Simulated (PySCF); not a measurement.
Gas-phase reaction: GeI4 + GeO ⇌ 2 GeI2 + O

Method: PySCF energies plus ideal-gas RRHO corrections (1 bar). † marks an energy on the PBE0/def2-TZVP geometry and frequencies. MP2 and CCSD(T) freeze the core. Open shells (unrestricted): O (multiplicity 3, electronic degeneracy 9); the rest are closed-shell singlets. Spin-orbit splitting is ignored; it lowers the true energy and changes the entropy of O. B3LYP is the form with VWN-RPA correlation. I: scalar-relativistic def2 core potential, no spin-orbit coupling. Ge: all electrons, no relativistic terms. MP2 isn't extrapolated to the basis-set limit; its ΔH°(298 K) is 497.9 kJ in def2-SVP and 541.3 kJ in def2-TZVPP. CCSD(T) isn't extrapolated to the basis-set limit. The harmonic model lacks anharmonicity and excited electronic states, which grow with temperature; levels with a mode under 35 cm⁻¹ are left out. Soft modes under 120 cm⁻¹ make the harmonic entropy rough for GeI4, GeI2. Warning, large T1 diagnostic: GeO (CCSD(T)/def2-SVP†).

```csv
level,"ΔE electronic, kJ","ΔH°(298 K), kJ","ΔS°(298 K), J/K","ΔG°(2500 K), kJ"
B3LYP/def2-TZVP†,405,399,177,-27
CCSD(T)/def2-SVP†,430,424,177,-2
HF/def2-TZVP†,192,185,177,-241
MP2/def2-SVP†,504,498,177,72
PBE0/def2-QZVP†,425,419,177,-7
LDA/def2-TZVP†,557,551,177,125
ωB97X-V/def2-TZVP†,472,465,177,39
```
ΔH° is lowest at HF/def2-TZVP† and highest at LDA/def2-TZVP†. No reference value is set beside these.
